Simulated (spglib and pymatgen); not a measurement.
Space group C2/c (No. 15); a = 9.4734 Å, b = 5.6232 Å, c = 4.4243 Å, α = 90.00°, β = 107.93°, γ = 90.00°

| atom | site | symmetry | x | y | z |
|---|---|---|---|---|---|
| Fe | 4e | 2 | 0.0000 | 0.1512 | 0.2500 |
| B | 8f | 1 | 0.3136 | 0.1077 | 0.1253 |
| O | 8f | 1 | 0.3531 | 0.3477 | 0.0186 |
| O | 8f | 1 | 0.1392 | 0.5867 | 0.0336 |

Q: Generate every atomic position in the conventional cell.

A: 28 atoms, in fractional coordinates:

```json
[
 {"atom": "Fe", "x": "0.0000", "y": "0.1512", "z": "0.2500"},
 {"atom": "Fe", "x": "0.0000", "y": "0.8488", "z": "0.7500"},
 {"atom": "Fe", "x": "0.5000", "y": "0.3488", "z": "0.7500"},
 {"atom": "Fe", "x": "0.5000", "y": "0.6512", "z": "0.2500"},
 {"atom": "B", "x": "0.1864", "y": "0.3923", "z": "0.8747"},
 {"atom": "B", "x": "0.1864", "y": "0.6077", "z": "0.3747"},
 {"atom": "B", "x": "0.3136", "y": "0.1077", "z": "0.1253"},
 {"atom": "B", "x": "0.3136", "y": "0.8923", "z": "0.6253"},
 {"atom": "B", "x": "0.6864", "y": "0.1077", "z": "0.3747"},
 {"atom": "B", "x": "0.6864", "y": "0.8923", "z": "0.8747"},
 {"atom": "B", "x": "0.8136", "y": "0.3923", "z": "0.6253"},
 {"atom": "B", "x": "0.8136", "y": "0.6077", "z": "0.1253"},
 {"atom": "O", "x": "0.1469", "y": "0.1523", "z": "0.9814"},
 {"atom": "O", "x": "0.1469", "y": "0.8477", "z": "0.4814"},
 {"atom": "O", "x": "0.3531", "y": "0.3477", "z": "0.0186"},
 {"atom": "O", "x": "0.3531", "y": "0.6523", "z": "0.5186"},
 {"atom": "O", "x": "0.6469", "y": "0.3477", "z": "0.4814"},
 {"atom": "O", "x": "0.6469", "y": "0.6523", "z": "0.9814"},
 {"atom": "O", "x": "0.8531", "y": "0.1523", "z": "0.5186"},
 {"atom": "O", "x": "0.8531", "y": "0.8477", "z": "0.0186"},
 {"atom": "O", "x": "0.1392", "y": "0.4133", "z": "0.5336"},
 {"atom": "O", "x": "0.1392", "y": "0.5867", "z": "0.0336"},
 {"atom": "O", "x": "0.3608", "y": "0.0867", "z": "0.4664"},
 {"atom": "O", "x": "0.3608", "y": "0.9133", "z": "0.9664"},
 {"atom": "O", "x": "0.6392", "y": "0.0867", "z": "0.0336"},
 {"atom": "O", "x": "0.6392", "y": "0.9133", "z": "0.5336"},
 {"atom": "O", "x": "0.8608", "y": "0.4133", "z": "0.9664"},
 {"atom": "O", "x": "0.8608", "y": "0.5867", "z": "0.4664"}
]
```

Structure: Materials Project mp-1104448, relaxed with DFT. By spglib and pymatgen, symprec 0.01 Å.
